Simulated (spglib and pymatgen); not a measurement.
```cif
data_Ca2O16P4Zn4
_chemical_formula_sum 'Ca2 Zn4 P4 O16'
_space_group_name_H-M_alt 'P-1'
_space_group_IT_number 2
_space_group_name_Hall '-P 1'
_cell_length_a 5.04256
_cell_length_b 8.53746
_cell_length_c 9.08797
_cell_angle_alpha 113.476
_cell_angle_beta 102.211
_cell_angle_gamma 94.096
loop_
_atom_site_label
_atom_site_type_symbol
_atom_site_symmetry_multiplicity
_atom_site_Wyckoff_symbol
_atom_site_fract_x
_atom_site_fract_y
_atom_site_fract_z
_atom_site_occupancy
Ca1 Ca 2 i 0.22490 0.73250 0.05240 1
Zn1 Zn 2 i 0.38260 0.61010 0.41130 1
Zn2 Zn 2 i 0.84250 0.08330 0.28810 1
P1 P 2 i 0.10980 0.28080 0.69750 1
P2 P 2 i 0.32050 0.20870 0.18240 1
O1 O 2 i 0.03980 0.43890 0.83230 1
O2 O 2 i 0.44180 0.05220 0.19960 1
O3 O 2 i 0.06110 0.72750 0.47440 1
O4 O 2 i 0.00370 0.88240 0.28460 1
O5 O 2 i 0.43270 0.36720 0.35840 1
O6 O 2 i 0.39200 0.25670 0.04980 1
O7 O 2 i 0.42100 0.28830 0.70470 1
O8 O 2 i 0.00060 0.17060 0.14810 1
```

### Question
Which lines does a powder of this crystal give with Fe Kα radiation (λ = 1.93735 Å)?

### Answer
Simulated powder pattern, Fe Kα, λ = 1.93735 Å (kinematic, ideal powder, no thermal factors, no anomalous dispersion; the 30 strongest lines at most, above 1 %, up to 2θ = 90°):

```tsv
2θ (°)	d (Å)	I/Imax (%)	hkl
13.83	8.044	17	(001)
15.18	7.333	23	(0 -1 1)
23.97	4.665	19	(011)
26.35	4.250	41	(0 -2 1)
26.72	4.193	100	(1 1 -1)
27.87	4.022	29	(002)
28.75	3.902	35	(-1 1 1)
29.10	3.856	32	(020)
29.38	3.820	43	(110)
30.64	3.667	26	(0 -2 2)
31.01	3.624	35	(1 1 -2)
36.76	3.072	69	(012)
37.22	3.036	36	(1 2 -2)
37.49	3.014	79	(021)
37.71	2.997	60	(1 -1 2)
40.08	2.827	36	(1 -2 2)
40.27	2.814	20	(1 1 -3)
41.07	2.761	19	(102)
42.70	2.661	35	(-1 0 3)
44.66	2.550	24	(1 -3 1)
45.35	2.513	60	(-2 0 1)
46.48	2.455	31	(1 -3 0)
47.74	2.394	27	(1 3 -2)
50.97	2.251	17	(1 3 -3)
54.29	2.123	16	(103)
54.39	2.119	19	(2 1 -3)
55.95	2.065	22	(0 -3 4)
60.96	1.910	22	(220)+(1 4 -2)
65.36	1.794	19	(1 2 -5)
88.43	1.389	16	(-1 0 6)+(2 1 -6)
```

The structure is the DFT-relaxed one (GGA, GGA+U or r2SCAN) of Materials Project entry mp-18308. (spglib and pymatgen; tolerance 0.01 Å.)
